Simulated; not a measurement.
# TlBiO3 (model cell, started as cubic perovskite with Bi in the octahedra): phonons and vibrational spectra, part 2 of 2

Aim: the phonons of TlBiO3 (model cell, started as cubic perovskite with Bi in the octahedra) at a cell relaxed beforehand at this level. After the zone centre comes a 4×4×4 q mesh on a 8×8×8 k mesh.

DFT PBEsol, scalar-relativistic, plane waves, PAW; PAW set soft_1.

So far. Step 2 (Zone-centre response): Before it was imposed, the acoustic sum rule was missed by 3.2e-5 eV/Å². Small misses are needed for a sound result but don't prove that mesh and cutoff are converged. The lowest optical mode is imaginary, 32.8i cm⁻¹, so the energy falls along it.

The structure was built from a prototype and need not be the compound's stable phase.

**3. Response at finite wavevector**

Stability and thermal properties need the whole zone. Linear response on a 4×4×4 q mesh gives force constants as far as a supercell of that size would.

File input.yaml:

```yaml
crystal:
  lattice:
    - [4.2417336508, 0.0, 0.0]
    - [0.0, 4.2417336508, 0.0]
    - [0.0, 0.0, 4.2417336508]
  atoms:
    - { symbol: Tl, position: [0.0, 0.0, 0.0] }
    - { symbol: Bi, position: [0.5, 0.5, 0.5] }
    - { symbol: O, position: [0.5, 0.5, 0.0] }
    - { symbol: O, position: [0.5, 0.0, 0.5] }
    - { symbol: O, position: [0.0, 0.5, 0.5] }
kpoints:
  mp_grid: { grid: [8, 8, 8] }
hamiltonian:
  xc: pbesol
  pseudopotentials: { kind: paw, paw: { folder: soft_1 }, xc_functional: pbe }
scf:
  occupations: { method: methfessel_paxton, width: 0.2 }
output:
  eigenvalues: true
phonons:
  method: dfpt
  qmesh: [4, 4, 4]
  temperatures: { t_max: 1000, t_step: 50 }
  qpath:
    path:
      - [[0.0, 0.0, 0.0], [0.0, 0.5, 0.0], [0.5, 0.5, 0.0], [0.0, 0.0, 0.0], [0.5, 0.5, 0.5], [0.0, 0.5, 0.0]]
      - [[0.5, 0.5, 0.5], [0.5, 0.5, 0.0]]
    npoints: 10
```

Launch:

```console
> dft run input.yaml --threads 4 --pin off --max-ram 16384MiB --backend cpu --events-out ev --progress --plain --runs-dir out
```

Numbers of over 12 decimals in the logs are rounded to 6 here.

Output:

```text
[...]
Crystal: 5 atoms, lattice volume = 76.319 Å³
Basis set: ecut = 420 eV, 1503 PW (Γ), exchange–correlation on 60×60×60 points (8 copies of the dense FFT grid, shifted against one another)
Bands: 28, of which v1, the nominal top of the filled ones, is band 23 counted from 1 (22 counted from 0)
Symmetry: 48 space group operations
k-points: 35 of 512
[...]
SCF iter   1: F=—  HF=-25221.870294 eV  |F-HF|=—  |Δ(HF+E_count)|=         —  Δρ=6.17e-2  dr2=3.42e0  ethr=3.10e-3  ⟨swp⟩=5.6  Hψ=4224  notcnv=0
[...]
SCF iter  11: F=-25220.667499 eV  HF=-25220.667499 eV  |F-HF|=7.28e-12  |Δ(HF+E_count)|=  9.46e-11  S|Δr|=    0.00e0  Δρ=1.44e-7  dr2=8.43e-12  ethr=1.00e-12  ⟨swp⟩=9.1  Hψ=5712  notcnv=0
SCF 1 converged in 11 iterations: F = -25220.667499 eV  dr2 = 8.43e-12
[...]
iter 1 solved again at ethr=1.03e-7 eV; its pass at ethr=3.10e-3 eV (dr2=4.76e-5 eV) is discarded
SCF iter   1: F=—  HF=-25220.667504 eV  |F-HF|=—  |Δ(HF+E_count)|=         —  Δρ=6.29e-7  dr2=2.50e-10  ethr=1.03e-7  ⟨swp⟩=3.5  Hψ=7012  notcnv=0
eigensolver tolerance schedule: the retry pair's looser diagonalisation over-reported the residual by 190386.26 of it (diagonalisation noise at an unbounded share of the residual, at the tolerance the schedule requests for it); recorded, not acted on — ethr = c·dr2/N_el stays at c = 1.0e-1
[...]
SCF iter   2: F=—  HF=-25220.667499 eV  |F-HF|=—  |Δ(HF+E_count)|=   5.79e-6  S|Δr|=    0.00e0  Δρ=3.84e-7  dr2=6.43e-11  ethr=1.00e-12  ⟨swp⟩=4.0  Hψ=2760  notcnv=0
[...]
SCF iter   4: F=-25220.667499 eV  HF=-25220.667499 eV  |F-HF|=1.09e-11  |Δ(HF+E_count)|=  3.64e-12  S|Δr|=    0.00e0  Δρ=3.33e-8  dr2=6.89e-13  ethr=1.00e-12  ⟨swp⟩=2.7  Hψ=3127  notcnv=0
SCF 2 converged in 4 iterations: F = -25220.667499 eV  dr2 = 6.89e-13
phonons: the bands overlap, so this run is a metal and interpolates without the dipole-dipole term. If the crystal is really an insulator or semiconductor, its LO-TO splitting is missing
NSCF: frozen V_eff on 35 k-points
WARN: eigensolver did not converge in 3 slots of this pass, the one above among them; of largest residual over every band (k=1): 1 band(s) unlocked (lowest unlocked band 27, counted from 0; max residual 8.22e-5 eV among the unlocked bands, 8.22e-5 eV over every band); of lowest unlocked band (k=1): band 27
[...]
DFPT response loops at q = (0, 0, 0) (fractional): preconditioner auto → Kerker (q_TF=auto, 2.508 Å⁻¹) (partly filled bands, converged f_vac=0.001); β = 1.00, the filter's whole step (`scf.mixing.beta` (0.50) is not read by the response loops under this deck's `scf.mixing.preconditioner`; to damp them name `kerker` or `kerker_dos`, under which they read `scf.mixing.beta`, and type it under 1.00, their step now; both keys bind the ground state too); Broyden in place of MSR1
[...]
SCF converged after 11 iterations
[...]
Free energy (F): -25220.667499 eV
[...]
Internal energy: -25220.665262 eV  (E = F + TS)
E sigma→0 (E₀):  -25220.666939 eV
Entropy (-TS):   -0.002237 eV (-0.447 meV/atom)
Fermi energy:    8.908278 eV
[...]
--- Band table (eV; the first three rows and the last of 35) ---
  k-point 0: bands = [... 19 lower, 7.2419, 7.2419, 7.5593, 7.5593, 7.5593, 16.7510, 16.7510, 16.7510, ... 1 higher]
  k-point 1: bands = [... 19 lower, 7.2432, 7.5463, 7.5573, 7.5573, 7.6536, 15.9492, 16.6313, 16.6313, ... 1 higher]
  k-point 2: bands = [... 19 lower, 7.2251, 7.5140, 7.5687, 7.5687, 8.5527, 14.5991, 16.3423, 16.3423, ... 1 higher]
  k-point 34: bands = [... 19 lower, 7.4850, 8.4467, 8.4467, 8.4467, 13.7794, 13.9993, 13.9993, 13.9993, ... 1 higher]
--- Phonons (Γ-DFPT): 4 representative perturbations + reference (Σ response iterations 12) ---
  ASR residual: 3.240e-5 → 0.000e0 eV/Å²; symmetrization residual: 1.128e-5 eV/Å²
  ASR residual per site (eV/Å²): 3.24e-5 2.38e-7 9.53e-6 9.53e-6 9.53e-6
[...]
--- Phonons (arbitrary-q DFPT): 10 irreducible q on the 4×4×4 mesh ---
  q = [0.0000, 0.0000, 0.0000] (star 1, of the zone-centre solve; hermiticity 1.44e-6, symmetrization 2.56e-12): -32.76 -32.76 -32.76 -0.00 0.00 0.00 116.84 116.84 116.84 156.32 156.32 156.32 534.25 534.25 534.25
  q = [0.0000, 0.0000, 0.2500] (star 6, 9 solved perturbations in 1560 linear systems a pass and spin channel, the states on 200 of 512 k-point pairs; hermiticity 1.33e-6, symmetrization 8.23e-13): -16.61 15.64 15.64 50.29 50.29 63.36 126.15 126.15 132.12 157.95 157.95 159.48 521.88 537.62 537.62
[...]
q = [0.0000, 0.2500, -0.5000] (star 12, 15 solved perturbations on 200 of 512 k-point pairs; hermiticity 7.85e-7, symmetrization 1.82e-14): -34.22 32.52 43.90 55.41 82.74 115.39 117.88 152.71 159.90 161.92 168.54 185.58 502.51 535.57 542.44
[...]
sum rule: each row above includes the acoustic sum rule's correction from the zone centre's row sums; it moved no ω² by more than (0.40 cm⁻¹)²
  mesh force constants: q→R imaginary residual 1.12e-18; ASR residual 3.240e-5 → 0.000e0 eV/Å²; symmetrization residual 1.599e-14 eV/Å²
  interpolated dispersion: 62 rows × 15 modes
  density of states and harmonic sums: on the 16×16×16 q-mesh, interpolated from the force constants of a 4×4×4 supercell (no non-analytic term)
  largest difference from the sums on the solved wave vectors: F 3.29e-2 eV, S 4.06e-5 and C_V 7.71e-6 eV/K
  zero-point energy: 0.174052 eV/cell   skipped modes (ω ≤ 0): 203, of them read as no rigid motion or as one in doubt: 200 (1.097e0 modes/cell left out, lowest -78.91 cm⁻¹)   left out of the sums: 7.32e-2 of the cell's modes: C_V's classical limit lies that fraction below 3 k_B per atom; for a crystal, a wire or a layer, F and S can be off by more, and a phonons.interpolated_qmesh denser along its periods is the remedy for the sampling
```

It took 14 min on 4 threads of Arm Neoverse V1, shared host; peak memory 2.6 GiB.

Numbers from this step:

| Property | Result |
| --- | --- |
| sum-rule residual before enforcement | 3.24e-5 eV/Å² |
| lowest frequency on the path | -78.91 cm⁻¹ |
| highest frequency on the path or at a solved wavevector | 559.1 cm⁻¹ |
| lowest mode on the q mesh (acoustic modes at Γ apart) | -78.91 cm⁻¹ |

Frequencies (cm⁻¹) solved at each irreducible wavevector; negative means imaginary. Frequencies by wavevector, by row:

```csv
q in reciprocal lattice units,star,mode 1,mode 2,mode 3,mode 4,mode 13,mode 14,mode 15
0 0 0,1,-32.8,-32.8,-32.8,0,534.2,534.2,534.2
0 0 0.25,6,-16.6,15.6,15.6,50.3,521.9,537.6,537.6
0 0 -0.5,3,26.7,26.7,68.3,70.5,519.5,537.8,537.8
0 0.25 0.25,12,-34.4,27.4,49.4,57.9,508.5,541,544
0 0.25 -0.5,12,-34.2,32.5,43.9,55.4,502.5,535.6,542.4
0 -0.5 -0.5,3,-77.5,16.3,16.3,34.9,505.5,506.6,545.7
0.25 0.25 0.25,8,-7,-7,43.2,66.8,511.6,511.6,558.5
0.25 0.25 -0.5,12,-26.4,27.4,35.4,59.2,501.9,513.9,549
0.25 -0.5 -0.5,6,-77.1,21.5,21.5,32.7,504.6,505.5,541.2
-0.5 -0.5 -0.5,1,-78.9,-78.9,-78.9,31.1,504.1,504.1,546.2
```

Interpolated from a 4×4×4 q mesh. Phonon branches along the path, in cm⁻¹:

```csv
point,branch 1,branch 2,branch 3,branch 4,branch 12,branch 13,branch 14,branch 15
Γ,-33,-33,-33,0,156,534,534,534
halfway,-17,16,16,50,160,522,538,538
X,27,27,68,70,163,520,538,538
halfway,-34,32,44,55,186,502,536,542
M,-78,16,16,35,194,506,507,546
halfway,-34,27,49,58,178,508,541,544
Γ,-33,-33,-33,0,156,534,534,534
halfway,-7,-7,43,67,181,512,512,558
R,-79,-79,-79,31,199,504,504,546
halfway,-26,27,35,59,187,502,514,549
X,27,27,68,70,163,520,538,538
jump to R,-79,-79,-79,31,199,504,504,546
halfway,-77,22,22,33,197,505,506,541
M,-78,16,16,35,194,506,507,546
```

The phonon density of states has structure finer than the step of the table below, so its rows give means over 20 cm⁻¹, whole bins alone (the curve runs from -77.5 to 562 cm⁻¹). Peaks (cm⁻¹: height): -32.5: 0.0379, 32.5: 0.111, 122.5: 0.0814, 162.5: 0.118, 502.5: 0.0993, 547.5: 0.0750.

Tetrahedra on a 16×16×16 mesh, mean over bins of 5 cm-1. Interpolated from a 4×4×4 q mesh. The phonon density of states by wavenumber; means over each step:

wavenumber (cm⁻¹), phonon density of states (1/cm⁻¹/cell) and a bar:
```
      -60      0.009 ###
      -40      0.018 ######
      -20      0.020 ######
        0      0.008 ###
       20      0.047 ###############
       40      0.070 ######################
       60      0.046 ##############
       80      0.037 ############
      100      0.031 ##########
      120      0.056 ##################
      140      0.055 #################
      160      0.095 ##############################
      180      0.083 ##########################
      200      0.020 ######
      220      0.000 
      240      0.000 
      260      0.000 
      280      0.000 
      300      0.000 
      320      0.000 
      340      0.000 
      360      0.000 
      380      0.000 
      400      0.000 
      420      0.000 
      440      0.000 
      460      0.000 
      480      0.000 
      500      0.043 ##############
      520      0.038 ############
      540      0.053 #################
```

The partial phonon density of states has structure finer than the step of the table below, so its rows give means over 25 cm⁻¹, whole bins alone (the curve runs from -85.7 to 586 cm⁻¹). Peaks (cm⁻¹: height): Bi 83.4: 0.0174, 121.4: 0.0252, 163.7: 0.0328; O -30.7: 0.0121, 121.4: 0.0409, 163.7: 0.0725, 506.0: 0.0788, 544.1: 0.0623; Tl -26.5: 0.0191, 28.4: 0.0827.

Phonopy on the run's constants, 13x13x13 mesh, Gaussian sigma 4.8 cm-1. Interpolated from a 4×4×4 q mesh. Table of partial phonon density of states by wavenumber; means over each step; values in 1/cm⁻¹/cell:

```csv
wavenumber (cm⁻¹),Bi,O,Tl
-50,4.4e-5,0.00883,0.00277
-25,9.0e-5,0.00900,0.0143
0,1.2e-4,0.00165,0.00541
25,0.00212,0.00521,0.0555
50,0.00755,0.0140,0.0313
75,0.0146,0.0210,0.00405
100,0.0126,0.0189,0.00102
125,0.0194,0.0335,0.00150
150,0.0250,0.0491,0.00123
175,0.0295,0.0593,0.00179
200,0.00665,0.0165,9.2e-4
225,1.1e-6,8.8e-6,3.8e-7
250,0,0,0
275,0,0,0
300,0,0,0
325,0,0,0
350,0,0,0
375,0,0,0
400,0,0,0
425,0,0,0
450,0,0,0
475,0,2.9e-5,0
500,2.4e-4,0.0390,5.1e-6
525,8.8e-4,0.0376,3.3e-6
550,0.00114,0.0403,5.1e-6
```

Symmetry leaves 10 wavevectors to solve. The lowest mode among them, the acoustic zeros apart, lies at q = (-0.5, -0.5, -0.5) and is imaginary, 78.9i cm⁻¹, so the energy falls along it.

**4. Summary of results**

```json
{
 "space group (within 0.01 Å)": "Pm-3m",
 "volume per atom": "15.3 Å³",
 "electronic character": "no gap on this mesh",
 "highest optical mode at the zone centre (no LO-TO term)": "534 cm⁻¹",
 "lowest optical zone-centre mode": "-32.8 cm⁻¹",
 "lowest mode on the q mesh (acoustic modes at Γ apart)": "-78.9 cm⁻¹",
 "highest frequency on the path or at a solved wavevector": "559 cm⁻¹",
 "imaginary modes on the 4×4×4 q mesh": "yes"
}
```

Modes are clearly imaginary (beyond 10i cm⁻¹) at 8 of the 10 irreducible wavevectors, most at q = (-0.5, -0.5, -0.5) (78.9i cm⁻¹), so this structure is not a minimum of the energy. The optical modes at Γ span -33 to 534 cm⁻¹ (negative means imaginary). The highest mode in this list at Γ, 534.2 cm⁻¹, is mostly motion of O (96 % of the kinetic energy). With no gap, or one that is small against the smearing, the frequencies hang on the k mesh and the smearing, most of all near Kohn anomalies. Spin-orbit coupling is left out, which can matter for the heavy elements here. The PAW files were made for PBE and serve the other functionals too. A phonon run warned that its eigensolver left some bands unconverged in a pass. The starting cell was built on a prototype and not taken from a measurement, so the phase need not exist. These are harmonic frequencies at zero temperature: anharmonic shifts, linewidths and thermal expansion are left out.

[Logs are printed without paths, hosts, clocks, repeated set-up lines and the standing remarks that a program may print on its own settings, such as how far it seeks lower states.]

[Hosts, paths, dates, database ids (printed as entryN), source tags and the programs' standing remarks are cut or masked in the printed files.]
